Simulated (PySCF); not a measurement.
Gas-phase reaction: SF + 2 F = SF₃

Method: PySCF energies (xtb for GFN2) plus ideal-gas RRHO corrections (1 bar). Table values come from the NASA 1993 polynomials. After a fit of one offset per element over all species, the range-separated, M06-2X, PBE0/def2-QZVP and CCSD(T)/def2-TZVPP enthalpies, where run, lie to one side of the table for SF₃ (+47 kJ/mol): a fault of the table's entry, another state or a shared error of the levels is possible; this was not checked at source. S°(298 K) at PBE0/def2-TZVP differs from the NASA 1993 table for SF₃ (+10 J/mol/K); whether the harmonic model or the table's entry is off was not settled. † marks an energy on the PBE0/def2-TZVP geometry and frequencies; other levels use their own. MP2 and CCSD(T) freeze the core. Open shells (unrestricted): SF (multiplicity 2, electronic degeneracy 4), F (multiplicity 2, electronic degeneracy 6), SF₃ (multiplicity 2). GFN2 has no spin-polarisation term. Spin-orbit splitting is ignored; it lowers the true energy and changes the entropy of SF, F. B3LYP is the form with VWN-RPA correlation. For this reaction the table lies outside the span of B3LYP, CCSD(T), M06-2X, MP2, PBE0, r2SCAN, ωB97M-V, ωB97X-V in their largest bases here; which side is off was not settled. MP2 isn't extrapolated to the basis-set limit; its ΔH°(298 K) is -519.4 kJ in def2-SVP and -634.6 kJ in def2-TZVPP. CCSD(T) isn't extrapolated to the basis-set limit; its ΔH°(298 K) is -465.2 kJ in def2-SVP and -569.8 kJ in def2-TZVPP. The harmonic model lacks anharmonicity and excited electronic states, which grow with temperature; levels with a mode under 35 cm⁻¹ are left out. The table's entry may be an old estimate for SF, SF₃ (not checked at source). Warning, point group unlike the PBE0 one: SF₃ (GFN2-xTB).

| level | ΔH°(298 K), kJ | minus table | ΔG°(2500 K), kJ |
|---|---|---|---|
| table | -674.8 | - | -17.9 |
| B3LYP/def2-TZVP† | -607.4 | 67.4 | 25.5 |
| BLYP/def2-TZVP† | -651.3 | 23.5 | -18.4 |
| CCSD(T)/def2-TZVPP† | -569.8 | 105.0 | 63.1 |
| GFN2-xTB | -709.5 | -34.7 | -77.1 |
| HF/def2-TZVP† | -248.7 | 426.1 | 384.2 |
| MP2/def2-SVP† | -519.4 | 155.4 | 113.4 |
| MP2/def2-TZVPP† | -634.6 | 40.2 | -1.7 |
| PBE/def2-SVP | -662.9 | 11.9 | -45.5 |
